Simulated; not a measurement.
# BP/AlN: band offsets and transmission through a thin layer, part 2 of 4

Aim: the band alignment of BP/AlN and what a thin layer of the second crystal passes. The lead is BP zinc blende(001) and the layer set into it AlN zinc blende(001), on a common net of side 3.217 Å (+0.0 % and +3.4 % against typed lattice constants near PBE's). Layer spacings come from each crystal relaxed along the normal on that net, and the joins take bond lengths estimated from both crystals. The first steps treat the bulk crystals alone. LDA has lattice constants of its own, so the true strain differs.

LDA DFT, plane waves, PAW files (the session's first sound run).

So far. Step 3 (Band edges, strain -0.0001, crystal BP zinc blende(001)): The searched edges give 0.880 eV, as on the mesh.

## 4. Relaxing along the normal, strain 0.034, crystal AlN zinc blende(001)

System of this step: AlN. It takes space group I-4m2 (No. 119, tetragonal). The conventional cell has a = 3.217 Å, b = 3.217 Å, c = 4.295 Å, α = 90.00°, β = 90.00°, γ = 90.00°. Al has 4 N at 1.93 Å nearest. Nearest to N lie 4 Al at 1.93 Å. Farther neighbours and most contacts between anions are not listed.

The crystal is held to the common net and relaxed along the normal.

File input.yaml:

```yaml
crystal:
  lattice:
    - [3.217, 0.0, 0.0]
    - [0.0, 3.217, 0.0]
    - [0.0, 0.0, 4.2953324789]
  atoms:
    - { symbol: Al, position: [0.0, 0.0, 0.0] }
    - { symbol: "N", position: [0.5, 0.0, 0.25] }
    - { symbol: Al, position: [0.5, 0.5, 0.5] }
    - { symbol: "N", position: [0.0, 0.5, 0.75] }
kpoints:
  mp_grid: { grid: [8, 8, 6] }
scf:
  occupations: { method: fixed }
  max_iter: 120
hamiltonian:
  xc: lda
output: {}
relax:
  f_tol: 0.01
  max_steps: 40
  cell: { fix: [a, b, angles] }
```

Run with:

```sh
$ dft run input.yaml --threads 4 --pin off --max-ram 10240MiB --backend cpu --events-out ev --progress --plain --runs-dir out
```

Numbers of over 12 decimals in the logs are rounded to 6 here.

What it wrote:

```text
[...]
Crystal: 4 atoms, lattice volume = 44.453 Å³
Basis set: ecut = 420 eV, 855 PW (Γ)
Bands: 12, of which v1, the nominal top of the filled ones, is band 8 counted from 1 (7 counted from 0)
Symmetry: 16 space group operations
[...]
k-points: 60 of 384 (time reversal used)
[...]
SCF iter   1: F=—  HF=-1779.423937 eV  |F-HF|=—  |Δ(HF+E_count)|=         —  Δρ=8.85e-3  dr2=4.14e-2  ethr=1.77e-3  ⟨swp⟩=4.8  Hψ=3991  notcnv=0  defer=89
[...]
SCF iter   6: F=-1779.411713 eV  HF=-1779.411713 eV  |F-HF|=1.64e-11  |Δ(HF+E_count)|=   1.67e-9  Δρ=4.47e-7  dr2=4.19e-11  ethr=8.71e-11  ⟨swp⟩=1.9  Hψ=2164  notcnv=0
SCF 1 converged in 6 iterations: F = -1779.411713 eV  dr2 = 4.19e-11
[...]
relax step   1: F+E_penalty+E_count = -1779.41171288 eV  Δ(F+E_penalty+E_count) = +0.000e0 eV  max|allowed force component| = 2.021e-16 eV/Å  Δτ_max = 0.0000 Å  P = -14.969 GPa  Ω = 44.453 Å³  fix = [a, b, alpha, beta, gamma]  reactions: a -17.280, b -17.280 GPa  (6 SCF iters, dr2 threshold 1.00e-7 eV, accepted)
Crystal: 4 atoms, lattice volume = 43.324 Å³
Basis set: ecut = 420 eV, 837 PW (Γ)
[...]
SCF iter   5: F=-1779.469786 eV  HF=-1779.469786 eV  |F-HF|=1.09e-9  |Δ(HF+E_count)|=   9.55e-8  Δρ=3.72e-6  dr2=3.22e-9  ethr=2.50e-9  ⟨swp⟩=3.9  Hψ=1965  notcnv=0
SCF 2 converged in 5 iterations: F = -1779.469786 eV  dr2 = 3.22e-9
[...]
relax step   2: F+E_penalty+E_count = -1779.46978555 eV  Δ(F+E_penalty+E_count) = -5.807e-2 eV  max|allowed force component| = 7.720e-17 eV/Å  Δτ_max = 0.0000 Å  P = -11.042 GPa  Ω = 43.324 Å³  energy of the carried Pulay correction = +4.529e-3 eV  fix = [a, b, alpha, beta, gamma]  reactions: a -14.136, b -14.136 GPa  (5 SCF iters, dr2 threshold 4.00e-7 eV, accepted)
Crystal: 4 atoms, lattice volume = 42.327 Å³
[...]
SCF iter   5: F=-1779.489036 eV  HF=-1779.489036 eV  |F-HF|=7.90e-10  |Δ(HF+E_count)|=   7.42e-8  Δρ=3.11e-6  dr2=2.08e-9  ethr=2.50e-9  ⟨swp⟩=3.2  Hψ=1884  notcnv=0
SCF 3 converged in 5 iterations: F = -1779.489036 eV  dr2 = 2.08e-9
[...]
relax step   3: F+E_penalty+E_count = -1779.48903568 eV  Δ(F+E_penalty+E_count) = -1.925e-2 eV  max|allowed force component| = 1.678e-16 eV/Å  Δτ_max = 0.0000 Å  P = -7.256 GPa  Ω = 42.327 Å³  energy of the carried Pulay correction = +8.624e-3 eV  fix = [a, b, alpha, beta, gamma]  reactions: a -10.874, b -10.874 GPa  (5 SCF iters, dr2 threshold 4.00e-7 eV, accepted)
[...]
relax step   4: F+E_penalty+E_count = -1779.48325352 eV  Δ(F+E_penalty+E_count) = +5.782e-3 eV  max|allowed force component| = 1.670e-16 eV/Å  Δτ_max = 0.0000 Å  P = -7.500 GPa  Ω = 42.327 Å³  fix = [a, b, alpha, beta, gamma]  reactions: a -11.041, b -11.041 GPa  stress off target by 4.18e-1 GPa on what of the cell is left free  SCF on the basis re-selected at this cell (its energy is not comparable with the rows above)  (5 SCF iters)
[...]
relax step   5: F+E_penalty+E_count = -1779.48371658 eV  Δ(F+E_penalty+E_count) = -4.631e-4 eV  max|allowed force component| = 7.026e-17 eV/Å  Δτ_max = 0.0000 Å  P = -7.157 GPa  Ω = 42.240 Å³  energy of the carried Pulay correction = +3.523e-4 eV  fix = [a, b, alpha, beta, gamma]  reactions: a -10.738, b -10.738 GPa  (4 SCF iters, dr2 threshold 4.00e-7 eV, accepted)
[...]
SCF iter   4: F=-1779.483377 eV  HF=-1779.483377 eV  |F-HF|=3.18e-12  |Δ(HF+E_count)|=  4.90e-10  Δρ=2.88e-7  dr2=8.35e-12  ethr=1.00e-12  ⟨swp⟩=3.0  Hψ=2991  notcnv=0
SCF 6 converged in 4 iterations: F = -1779.483377 eV  dr2 = 8.35e-12
relax step   6: F+E_penalty+E_count = -1779.48337715 eV  Δ(F+E_penalty+E_count) = +3.394e-4 eV  max|allowed force component| = 6.896e-17 eV/Å  Δτ_max = 0.0000 Å  P = -7.165 GPa  Ω = 42.240 Å³  fix = [a, b, alpha, beta, gamma]  reactions: a -10.741, b -10.741 GPa  stress off target by 1.10e-2 GPa on what of the cell is left free  SCF on the basis re-selected at this cell (its energy is not comparable with the rows above)  (4 SCF iters)
[...]
SCF converged after 4 iterations
Free energy (F): -1779.483377 eV
[...]
Internal energy: -1779.483377 eV  (E = F + TS)
E sigma→0 (E₀):  -1779.483377 eV
Fermi energy:    6.827091 eV
[...]
--- Stress (GPa, compression-positive) ---
      -10.741495      -0.000000       0.000000
       -0.000000     -10.741495       0.000000
        0.000000       0.000000      -0.011022
  P = ⅓ Tr σ = -7.1647 GPa (-71.647 kbar)
--- Relaxed structure (4 steps of the walk, 4 accepted, 2 SCFs on fresh bases) ---
[...]
cell:  # Å, volume = 42.2403 Å³
    - [3.217, 0, 0]
    - [0, 3.217, 0]
    - [0, 0, 4.081544]
  atoms:
    - { symbol: Al, position: [0, 0, 0] }
    - { symbol: N, position: [0.5, 0, 0.25] }
    - { symbol: Al, position: [0.5, 0.5, 0.5] }
    - { symbol: N, position: [0, 0.5, 0.75] }
```

Run time: 4.7 s. Hardware: 4 threads of Intel Xeon Platinum 8259CL at 2.50GHz (Skylake/Cascade Lake), shared host; peak memory 0.38 GiB; 17 s of CPU time.

Step by step:

| step | energy less that of the first step (eV) | largest force component (eV/Å) | pressure (GPa) | volume (Å³) |
| --- | --- | --- | --- | --- |
| 1 | 0.0000 | 0.0000 | -14.97 | 44.45 |
| 2 | -0.0581 | 0.0000 | -11.04 | 43.32 |
| 3 | -0.0773 | 0.0000 | -7.26 | 42.33 |
| 4* | -0.0715 | 0.0000 | -7.50 | 42.33 |
| 5 | -0.0720 | 0.0000 | -7.16 | 42.24 |
| 6* | -0.0717 | 0.0000 | -7.16 | 42.24 |

Relaxation steps marked * repeat the geometry before them on a plane-wave basis chosen anew for their cell, so energy and pressure can jump there.

Forces are held to the 16 operations that the run works with; a distortion that breaks them can't arise in this run.

| conventional cell, symmetrised | before | after | change |
| --- | --- | --- | --- |
| a (Å) | 3.217 | 3.217 | +0.0 % |
| b (Å) | 3.217 | 3.217 | +0.0 % |
| c (Å) | 4.295 | 4.082 | -5.0 % |
| volume (Å³/atom) | 11.11 | 10.56 | -5.0 % |

The relaxed structure:

```cif
data_structure
_symmetry_space_group_name_H-M 'P 1'
_symmetry_Int_Tables_number 1
_cell_length_a 3.2170
_cell_length_b 3.2170
_cell_length_c 4.0815
_cell_angle_alpha 90.000
_cell_angle_beta 90.000
_cell_angle_gamma 90.000
_cell_volume 42.24
loop_
_atom_site_label
_atom_site_type_symbol
_atom_site_fract_x
_atom_site_fract_y
_atom_site_fract_z
_atom_site_occupancy
Al1 Al 0.00000 0.00000 0.00000 1
N2 N 0.50000 0.00000 0.25000 1
Al3 Al 0.50000 0.50000 0.50000 1
N4 N 0.00000 0.50000 0.75000 1
```

This step gave:

```yaml
free_energy: -1779.4834 eV
fermi_energy: 6.827 eV
pressure: -7.165 GPa
```

## 5. Band edges, strain 0.034, crystal AlN zinc blende(001)

The band edges of the next crystal.

input.yaml: that of step 4 with these lines changed.

```diff
@@ -4,3 +4,3 @@
     - [0.0, 3.217, 0.0]
-    - [0.0, 0.0, 4.2953324789]
+    - [0.0, 0.0, 4.0815437909]
   atoms:
@@ -12,2 +12,3 @@
   mp_grid: { grid: [8, 8, 6] }
+  band_path: { path: [VBM, CBM], npoints: 24 }
 scf:
@@ -17,6 +18,7 @@
   xc: lda
-output: {}
-relax:
-  f_tol: 0.01
-  max_steps: 40
-  cell: { fix: [a, b, angles] }
+output:
+  eigenvalues: true
+checkpoint:
+  write: AlN.run
+  compress: false
+  write_wavefunctions: false
```

What it wrote:

```text
[...]
Crystal: 4 atoms, lattice volume = 42.240 Å³
Basis set: ecut = 420 eV, 837 PW (Γ)
Bands: 12, of which v1, the nominal top of the filled ones, is band 8 counted from 1 (7 counted from 0)
Symmetry: 16 space group operations
[...]
k-points: 60 of 384 (time reversal used)
[...]
SCF iter   1: F=—  HF=-1779.495562 eV  |F-HF|=—  |Δ(HF+E_count)|=         —  Δρ=9.06e-3  dr2=4.02e-2  ethr=1.77e-3  ⟨swp⟩=4.9  Hψ=4017  notcnv=0  defer=90
[...]
SCF iter   6: F=-1779.483377 eV  HF=-1779.483377 eV  |F-HF|=8.19e-12  |Δ(HF+E_count)|=  8.94e-10  Δρ=4.21e-7  dr2=3.09e-11  ethr=6.61e-11  ⟨swp⟩=2.6  Hψ=3310  notcnv=0
SCF 1 converged in 6 iterations: F = -1779.483377 eV  dr2 = 3.09e-11
[...]
SCF converged after 6 iterations
Free energy (F): -1779.483377 eV
[...]
Internal energy: -1779.483377 eV  (E = F + TS)
E sigma→0 (E₀):  -1779.483377 eV
Fermi energy:    6.827092 eV
[...]
--- Band table (eV; the first three rows and the last of 60) ---
  k-point 0: bands = [... 4 lower, 4.2248, 6.4614, 6.4614, 6.8271, 9.5893, 10.6355, 13.7621, 18.7374]
  k-point 1: bands = [... 4 lower, 4.3485, 6.1587, 6.2777, 6.2777, 10.1597, 11.3725, 13.9927, 18.1513]
  k-point 2: bands = [... 4 lower, 4.7015, 4.9560, 5.8056, 5.8056, 11.5606, 12.5693, 14.6742, 16.9369]
  k-point 59: bands = [... 4 lower, 3.0651, 3.0651, 3.7931, 3.7931, 13.3093, 13.3093, 17.5224, 17.5224]
```

It took 1.8 s on 4 threads; peak memory 0.38 GiB.

This step gave:

- gap on the k-mesh: 2.762 eV
- gap on path: 2.762 eV, by band count; negative where bands overlap
- edge places on path: 0, 0 1/A along the path

Levels at VBM (eV): -4.47, -2.60, -2.60, -0.37, -0.37, 0.00, 2.76, 3.81, 6.93.

The searched edges give 2.76 eV, as on the mesh.

## 6. Transmission through the layer, stack BP 16 / AlN 2, barrier thickness 1.66 Å

This step: LDA DFT, plane waves, PAW files; ballistic transmission by layer matching, the first crystal as both leads.

System of this step: BP (16) / AlN (2). The cell holds 18 atoms: 8 B, 8 P, 1 Al and 1 N. Cell: a = 3.217 Å, b = 3.217 Å, c = 20.163 Å, α = 85.4°, β = 85.4°, γ = 90.0°. Regions: 0: BP, 16 atoms (8 B and 8 P); 1: AlN, 2 atoms (1 Al and 1 N). The structure's axis is c.

The layer is set into the first crystal, whose middle serves as both leads. T(E) is solved over a window about the lead's gap, at the wavevectors (0, 0).

File input.yaml:

```yaml
crystal:
  lattice:
    - [3.217, 0.0, 0.0]
    - [0.0, 3.217, 0.0]
    - [1.6085, 1.6085, 20.0347090813]
  atoms:
    - { symbol: B, position: [0.0, 0.0, 0.0] }
    - { symbol: P, position: [0.4721569206, -0.0278430794, 0.0556861588] }
    - { symbol: B, position: [0.4443138412, 0.4443138412, 0.1113723176] }
    - { symbol: P, position: [-0.0835292382, 0.4164707618, 0.1670584764] }
    - { symbol: B, position: [-0.1113723176, -0.1113723176, 0.2227446351] }
    - { symbol: P, position: [0.360784603, -0.139215397, 0.2784307939] }
    - { symbol: B, position: [0.3329415236, 0.3329415236, 0.3341169527] }
    - { symbol: P, position: [-0.1949015557, 0.3050984443, 0.3898031115] }
    - { symbol: B, position: [-0.2227446351, -0.2227446351, 0.4454892703] }
    - { symbol: P, position: [0.2494122855, -0.2505877145, 0.5011754291] }
    - { symbol: B, position: [0.2215692061, 0.2215692061, 0.5568615878] }
    - { symbol: P, position: [-0.3062738733, 0.1937261267, 0.6125477466] }
    - { symbol: B, position: [-0.3341169527, -0.3341169527, 0.6682339054] }
    - { symbol: P, position: [0.1380399679, -0.3619600321, 0.7239200642] }
    - { symbol: B, position: [0.1101968885, 0.1101968885, 0.779606223] }
    - { symbol: P, position: [-0.4176461909, 0.0823538091, 0.8352923818] }
    - { symbol: Al, position: [-0.4585419852, -0.4585419852, 0.9170839705] }
    - { symbol: "N", position: [0.0159925602, -0.4840074398, 0.9680148796] }
kpoints:
  mp_grid: { grid: [8, 8, 1] }
scf:
  occupations: { method: fermi_dirac, width: 0.02585 }
  max_iter: 120
hamiltonian:
  xc: lda
output:
  eigenvalues: true
  transmission:
    leads: [[7, 9]]
    kpoints: [[0.0, 0.0]]
    e_range: [-1.94, 2.46]
    de: 0.06
  write_potential: true
  write_density: true
  volumetric_format: npy
```

What it wrote:

```text
Warning: crystal.symmetry: narrowed to the stabiliser of the k-point mesh — unitary ops 4 → 1; excluded 3 operations that carry a point of the 8×8×1 mesh (shift [0, 0, 0]) off the mesh (the run samples exactly the mesh kpoints.mp_grid names, as under crystal.symmetry.detect: false, and its converged state has the mesh's symmetry, not the crystal's; ε∞, the Born charges and the force constants of a linear response (`dielectric:` by the response, `phonons.method: dfpt`) are averaged over those of the crystal's operations that the state keeps within a tolerance, where `mesh_tensors`, `unaveraged_element` or `gamma_mean_max_change_ev_ang2` stands beside them; [rest of the remark cut]
[...]
Crystal: 18 atoms, lattice volume = 207.341 Å³
Basis set: ecut = 420 eV, 4047 PW (Γ)
Bands: 54, of which v1, the nominal top of the filled ones, is band 36 counted from 1 (35 counted from 0)
Symmetry: 1 space group operations
k-points: 34 of 64 (time reversal used)
[...]
SCF iter   1: F=—  HF=-7900.122747 eV  |F-HF|=—  |Δ(HF+E_count)|=         —  Δρ=6.03e-3  dr2=2.10e-1  ethr=1.77e-3  ⟨swp⟩=7.6  Hψ=9669  notcnv=0  defer=133
[...]
SCF iter  13: F=-7900.091290 eV  HF=-7900.091290 eV  |F-HF|=8.75e-8  |Δ(HF+E_count)|=   1.01e-7  Δρ=2.58e-6  dr2=9.65e-8  ethr=1.39e-10  ⟨swp⟩=12.4  Hψ=8305  notcnv=0
SCF 1 converged in 13 iterations: F = -7900.091290 eV  dr2 = 9.65e-8
[...]
transmission: 4 of 32 steps passed
transmission: 7 of 32 steps passed
[...]
transmission: 32 of 32 steps passed
SCF converged after 13 iterations
Free energy (F): -7900.091290 eV
[...]
Internal energy: -7900.086719 eV  (E = F + TS)
E sigma→0 (E₀):  -7900.089004 eV
Entropy (-TS):   -0.004571 eV (-0.254 meV/atom)
Fermi energy:    9.997543 eV
[...]
--- Band table (eV; the first three rows and the last of 34) ---
  k-point 0: bands = [... 32 lower, 8.6102, 8.9939, 9.1344, 9.5917, 10.0379, 10.1903, 10.2465, 10.5285, ... 14 higher]
  k-point 1: bands = [... 32 lower, 8.4067, 8.4578, 8.9354, 8.9808, 9.8845, 10.5962, 10.8632, 11.1696, ... 14 higher]
  k-point 2: bands = [... 32 lower, 7.9122, 8.1884, 8.2133, 8.5279, 10.3140, 11.1316, 11.5124, 11.9461, ... 14 higher]
  k-point 33: bands = [... 32 lower, 4.9241, 4.9274, 5.3001, 5.4145, 10.5874, 10.6943, 10.8438, 10.9062, ... 14 higher]
--- Transmission ---
  basis      : 89 plane waves across, 32 finite elements along
  points     : 1, as listed
  energies   : 74 from -1.940000 to 2.440000 eV about the Fermi level, 0.060000 eV apart; the leads are filled to 0.000000 eV, and channels, transmission and decay are at -0.020000 eV
  crystal 0  : P1B1, at the sites [7, 9], period 2.2313 Å, over 17.85 Å; its Hamiltonian steps by up to 16.2 meV
    offset         : up to 0.0000 Å between an atom of the period and one for which it stands
    channels       : 0.000000e0 a spin
    conductance    : none, the energies end too early or step too widely for 300 K: set another output.transmission.e_range or a lower de, or, where they end at an eighth of basis.ecutwfc, a higher one
    slowest decay  : 0.2032 /Å at (0.0000, 0.0000)
  junction   : crystal 0 to crystal 0, 9.60 to 27.41 Å
    transmission   : 0.000000e0 a spin
[...]
```

Wall time 12 s (4 threads); peak memory 0.74 GiB.

Numbers from this step:

```
free energy                                     : -7900.0913 eV
Fermi energy                                    : 9.998 eV
potential step in the lower lead                : 16.2 meV
slowest decay in the lead, at its filling level : 0.2032 Å⁻¹
```

One spin. The transmission, mean over the listed wavevectors by energy, zero at the Fermi level:

energy (eV), transmission, mean over the listed wavevectors and a bar:
```
    -1.94      0.753 ##############################
    -1.82      0.703 ############################
    -1.70      0.647 ##########################
    -1.58      0.586 #######################
    -1.46      0.520 #####################
    -1.34      0.449 ##################
    -1.22      0.372 ###############
    -1.10      0.288 ###########
    -0.98      0.181 #######
    -0.86      0.078 ###
    -0.74      0.000 
    -0.62      0.000 
    -0.50      0.000 
    -0.38      0.000 
    -0.26      0.000 
    -0.14      0.000 
    -0.02      0.000 
     0.10      0.000 
     0.22      0.030 #
     0.28      0.031 #
     0.40      0.076 ###
     0.52      0.066 ###
     0.64      0.091 ####
     0.76      0.105 ####
     0.88      0.116 #####
     1.00      0.127 #####
     1.12      0.140 ######
     1.24      0.156 ######
     1.36      0.178 #######
     1.48      0.204 ########
     1.60      0.236 #########
     1.72      0.273 ###########
     1.84      0.316 #############
     1.96      0.363 ##############
     2.08      0.412 ################
     2.20      0.461 ##################
     2.32      0.507 ####################
     2.44      0.549 ######################
```

Lower lead, k parallel (0, 0); values up to 1.5 1/Å, a degenerate pair printed once or twice; energies at which all values exceed this have no row. The Im kz of the slowest decaying states by energy, zero at the Fermi level:

| energy (eV) | decay 1 (Å⁻¹) | decay 2 (Å⁻¹) | decay 3 (Å⁻¹) | decay 4 (Å⁻¹) |
| --- | --- | --- | --- | --- |
| -1.7600 | 0.737 | - | - | - |
| -1.5200 | 0.688 | - | - | - |
| -1.2800 | 0.637 | - | - | - |
| -0.9800 | 0.565 | - | - | - |
| -0.7400 | 0.0482 | 0.115 | 0.115 | 0.501 |
| -0.5000 | 0.155 | 0.161 | 0.161 | 0.426 |
| -0.2600 | 0.190 | 0.190 | 0.211 | 0.335 |
| -0.0200 | 0.203 | 0.209 | 0.209 | 0.253 |
| 0.2200 | 0.221 | 0.222 | 0.286 | - |
| 0.5200 | 0.230 | 0.230 | 0.321 | - |
| 0.7600 | 0.231 | 0.231 | 0.344 | - |
| 1.0000 | 0.228 | 0.228 | 0.363 | - |
| 1.2400 | 0.221 | 0.221 | 0.381 | - |
| 1.4800 | 0.209 | 0.209 | 0.397 | - |
| 1.7200 | 0.191 | 0.192 | 0.410 | - |
| 2.0200 | 0.160 | 0.160 | 0.426 | - |
| 2.2600 | 0.122 | 0.122 | 0.437 | - |

Lower lead, k parallel (0, 0). Table of Re kz of states that move upwards by energy, zero at the Fermi level:

| energy (eV) | channel 1 (Å⁻¹) | channel 2 (Å⁻¹) | channel 3 (Å⁻¹) |
| --- | --- | --- | --- |
| -1.94 | -0.356 | -0.310 | -0.310 |
| -1.76 | -0.325 | -0.272 | -0.272 |
| -1.64 | -0.303 | -0.246 | -0.246 |
| -1.46 | -0.267 | -0.205 | -0.205 |
| -1.34 | -0.241 | -0.176 | -0.176 |
| -1.16 | -0.198 | -0.125 | -0.125 |
| -1.04 | -0.164 | -0.0804 | -0.0800 |
| -0.86 | -0.0954 | - | - |
| -0.74 | - | - | - |
| -0.56 | - | - | - |
| -0.44 | - | - | - |
| -0.26 | - | - | - |
| -0.14 | - | - | - |
| -0.02 | - | - | - |
| 0.04 | - | - | - |
| 0.16 | -1.04 | 1.28 | - |
| 0.34 | -0.892 | - | - |
| 0.46 | -0.825 | - | - |
| 0.64 | -1.30 | -0.741 | - |
| 0.76 | -1.26 | -0.691 | - |
| 0.94 | -1.20 | -0.623 | - |
| 1.06 | -1.17 | -0.581 | - |
| 1.24 | -1.13 | -0.520 | - |
| 1.36 | -1.10 | -0.481 | - |
| 1.54 | -1.07 | -0.423 | - |
| 1.66 | -1.04 | -0.384 | - |
| 1.84 | -1.01 | -0.324 | - |
| 1.96 | -0.988 | -0.283 | - |
| 2.14 | -0.957 | -0.216 | - |
| 2.26 | -0.938 | -0.163 | - |
| 2.44 | -0.910 | - | - |

At the listed wavevectors the lead's channels close after -0.80 eV and open again at +0.16 eV (grid energies). At +0.36 eV, 0.2 eV over the upper of these grid energies, the mean transmission is 0.064, and at -1.00 eV it is 0.20. In the worse lead the potential repeats within 16 meV, which the program lets pass.

(Continued in part 3 of 4.)

[Logs are printed without paths, hosts, clocks, repeated set-up lines and the standing remarks that a program may print on its own settings, such as how far it seeks lower states.]

[Hosts, paths, dates, database ids (printed as entryN), source tags and the programs' standing remarks are cut or masked in the printed files.]
